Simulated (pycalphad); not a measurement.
CALPHAD calculation (pycalphad, COST 507 light-alloy database (1999)), 1 atm. The database dates from 1999; later assessments differ in places, in temperatures and in the compounds included. Diffusion is slow at the low end, where real alloys seldom reach equilibrium.

Problem. How does the equilibrium phase assembly of Cr-1.43Cu (at.%) change on cooling from 2077 °C to 227 °C?

Solution. 
| T (°C) | phases above | phases below |
|---|---|---|
| 1881.4 | liquid | bcc + liquid |
| 1070.8 | bcc + liquid | bcc + fcc |
Changes were sought between steps of 50 K, so a narrower field can be missed.
